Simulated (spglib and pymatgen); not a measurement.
## Na₃B₂₀: one structure

```cif
data_B40Na6
_chemical_formula_sum 'Na6 B40'
_space_group_name_H-M_alt 'Cmmm'
_space_group_IT_number 65
_space_group_name_Hall '-C 2 2'
_cell_length_a 5.67534
_cell_length_b 18.63060
_cell_length_c 4.12626
_cell_angle_alpha 90.000
_cell_angle_beta 90.000
_cell_angle_gamma 90.000
loop_
_atom_site_label
_atom_site_type_symbol
_atom_site_symmetry_multiplicity
_atom_site_Wyckoff_symbol
_atom_site_fract_x
_atom_site_fract_y
_atom_site_fract_z
_atom_site_occupancy
Na1 Na 4 i 0.00000 0.36400 0.00000 1
Na2 Na 2 a 0.00000 0.00000 0.00000 1
B1 B 4 j 0.50000 0.24420 0.50000 1
B2 B 8 q 0.22910 0.20240 0.50000 1
B3 B 8 n 0.00000 0.17400 0.20780 1
B4 B 4 l 0.00000 0.50000 0.20090 1
B5 B 8 q 0.34410 0.04690 0.50000 1
B6 B 8 q 0.15000 0.11530 0.50000 1
```

**Question.** Which lines does a powder of this crystal give with Cu Kα radiation (λ = 1.54184 Å)?

**Answer.** Simulated powder pattern, Cu Kα, λ = 1.54184 Å (kinematic, ideal powder, no thermal factors, no anomalous dispersion; the 30 strongest lines at most, above 1 %, up to 2θ = 90°):

| 2θ (°) | d (Å) | I/Imax (%) | hkl |
|---|---|---|---|
| 16.33 | 5.429 | 6.1 | (110) |
| 21.21 | 4.189 | 9.7 | (130) |
| 21.54 | 4.126 | 22 | (001) |
| 23.58 | 3.773 | 17 | (021) |
| 28.66 | 3.115 | 11 | (150) |
| 28.75 | 3.105 | 22 | (060) |
| 28.91 | 3.089 | 8.7 | (041) |
| 30.41 | 2.940 | 100 | (131) |
| 31.53 | 2.838 | 28 | (200) |
| 36.13 | 2.486 | 42 | (151) |
| 36.21 | 2.481 | 36 | (061) |
| 38.50 | 2.338 | 66 | (201) |
| 38.66 | 2.329 | 6.7 | (080) |
| 43.19 | 2.095 | 16 | (260) |
| 43.49 | 2.081 | 9.5 | (171) |
| 43.88 | 2.063 | 29 | (002) |
| 44.68 | 2.028 | 13 | (081) |
| 48.75 | 1.868 | 21 | (261) |
| 49.23 | 1.851 | 27 | (132) |
| 50.43 | 1.810 | 8.3 | (330) |
| 50.71 | 1.800 | 16 | (280) |
| 54.39 | 1.687 | 6.0 | (350) |
| 56.72 | 1.623 | 14 | (1 11 0) |
| 66.02 | 1.415 | 9.1 | (192) |
| 69.03 | 1.360 | 27 | (332) |
| 69.27 | 1.356 | 15 | (282) |
| 70.97 | 1.328 | 6.2 | (421) |
| 72.30 | 1.307 | 15 | (133) |
| 74.37 | 1.276 | 6.9 | (1 11 2) |
| 79.41 | 1.207 | 7.5 | (3 11 1) |

Structure: Materials Project mp-262, relaxed with DFT. By spglib and pymatgen, symprec 0.01 Å.
